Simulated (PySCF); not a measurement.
Bonds broken one at a time in the series HO-X. Gas-phase values, no solvent. One relaxed conformer stands for each flexible species; it need not be the lowest. Strings in code marks are SMILES.

Level of theory: B3LYP-D3(BJ)/def2-TZVP in PySCF. B3LYP has the VWN-RPA correlation part, as in Gaussian. 

```csv
species,highest occupied spin orbital (eV)
whole molecule (`O`),–
radical fragment (`[CH2]O`),-4.94
whole molecule (`CC(C)O` (C–C–O–H torsion 178°)),–
whole molecule (`OS` (H–O–S–H torsion 91°)),–
```
